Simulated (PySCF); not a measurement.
Gas-phase reaction: SiHF + C2H4 + F2 = SiF3 + C2H5

Method: PySCF energies plus ideal-gas RRHO corrections (1 bar). S°(298 K) at PBE0/def2-TZVP differs from the NASA 1993 table for C2H5 (+9 J/mol/K); whether the harmonic model or the table's entry is off was not settled. † marks an energy on the PBE0/def2-TZVP geometry and frequencies; other levels use their own. CCSD(T) freezes the core. 6-31G* has spherical d functions here. Open shells (unrestricted): SiF3 (multiplicity 2), C2H5 (multiplicity 2); the rest are closed-shell singlets. B3LYP is the form with VWN-RPA correlation. SiHF: computed as isolated molecules; such fragments, hydroxides, amides, oligomers or adducts are transient or little studied in the gas. CCSD(T) isn't extrapolated to the basis-set limit; its ΔH°(298 K) is -707.5 kJ in def2-SVP and -763.0 kJ in def2-TZVPP. The harmonic model lacks anharmonicity and excited electronic states, which grow with temperature; levels with a mode under 35 cm⁻¹ are left out. Internal rotation in C2H5 is treated as a harmonic vibration of one conformer, which makes the entropy rough.

ΔH° and ΔS° at 298 K: B3LYP/6-31G* -731 kJ, -121 J/K; B3LYP/def2-TZVP† -756 kJ, -121 J/K; CCSD(T)/def2-TZVPP† -763 kJ, -121 J/K.

**Question.** With the heat capacities included, give log10 K (1 bar) at 500, 600, 1200, 1600, 2500 K from B3LYP/6-31G*, B3LYP/def2-TZVP†, CCSD(T)/def2-TZVPP†.

**Answer.** 
| T (K) | B3LYP/6-31G* | B3LYP/def2-TZVP† | CCSD(T)/def2-TZVPP† |
|---|---|---|---|
| 500 | 70.0 | 72.7 | 73.4 |
| 600 | 57.3 | 59.6 | 60.2 |
| 1200 | 25.7 | 26.9 | 27.1 |
| 1600 | 17.8 | 18.7 | 18.9 |
| 2500 | 9.4 | 10.0 | 10.2 |
